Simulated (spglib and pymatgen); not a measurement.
Space group P2₁/c (No. 14); a = 9.676 Å, b = 6.762 Å, c = 8.328 Å, α = 90.00°, β = 90.55°, γ = 90.00°

```json
[
 {"atom": "Pd", "site": "2a", "symmetry": "-1", "x": "0.0000", "y": "0.0000", "z": "0.0000"},
 {"atom": "Pb", "site": "4e", "symmetry": "1", "x": "0.2809", "y": "0.5448", "z": "0.1211"},
 {"atom": "Br", "site": "4e", "symmetry": "1", "x": "0.5556", "y": "0.3444", "z": "0.1686"},
 {"atom": "Br", "site": "4e", "symmetry": "1", "x": "0.0601", "y": "0.8011", "z": "0.3497"},
 {"atom": "Br", "site": "4e", "symmetry": "1", "x": "0.2393", "y": "0.3800", "z": "0.4746"}
]
```

Problem. Which lines does a powder of this crystal give with neutron radiation (λ = 1.5401 Å)?

Solution. Simulated powder pattern, neutron, λ = 1.5401 Å (kinematic, ideal powder, no thermal factors, coherent scattering alone; the 30 strongest lines at most, above 1 %, up to 2θ = 90°):

| 2θ (°) | d (Å) | I/Imax (%) | hkl |
|---|---|---|---|
| 19.26 | 4.603 | 90 | (111) |
| 26.82 | 3.321 | 26 | (112) |
| 28.11 | 3.171 | 33 | (-2 0 2) |
| 29.91 | 2.984 | 43 | (-1 2 1) |
| 29.98 | 2.977 | 67 | (121) |
| 30.68 | 2.911 | 60 | (310) |
| 31.12 | 2.871 | 48 | (-2 1 2) |
| 31.36 | 2.849 | 49 | (212) |
| 32.26 | 2.771 | 37 | (220) |
| 32.46 | 2.755 | 27 | (-3 1 1) |
| 32.64 | 2.741 | 42 | (311) |
| 34.11 | 2.625 | 26 | (221) |
| 34.90 | 2.568 | 100 | (013) |
| 34.99 | 2.562 | 26 | (-3 0 2) |
| 35.32 | 2.538 | 51 | (302) |
| 35.34 | 2.537 | 49 | (-1 2 2) |
| 37.13 | 2.419 | 39 | (400) |
| 44.87 | 2.018 | 28 | (-3 1 3) |
| 45.62 | 1.986 | 59 | (-2 3 1) |
| 45.71 | 1.982 | 54 | (231)+(032) |
| 50.89 | 1.792 | 28 | (-3 2 3) |
| 52.11 | 1.753 | 33 | (413) |
| 55.27 | 1.660 | 28 | (224) |
| 55.39 | 1.657 | 28 | (041) |
| 55.68 | 1.649 | 35 | (-5 2 1)+(430) |
| 64.45 | 1.444 | 27 | (531) |
| 65.46 | 1.424 | 40 | (225)+(-5 0 4) |
| 71.66 | 1.315 | 28 | (343) |
| 74.01 | 1.279 | 26 | (720)+(-3 0 6) |
| 76.25 | 1.247 | 30 | (350)+(614) |

The structure is the DFT-relaxed one (GGA, GGA+U or r2SCAN) of Materials Project entry mp-28983. (spglib and pymatgen; tolerance 0.01 Å.)
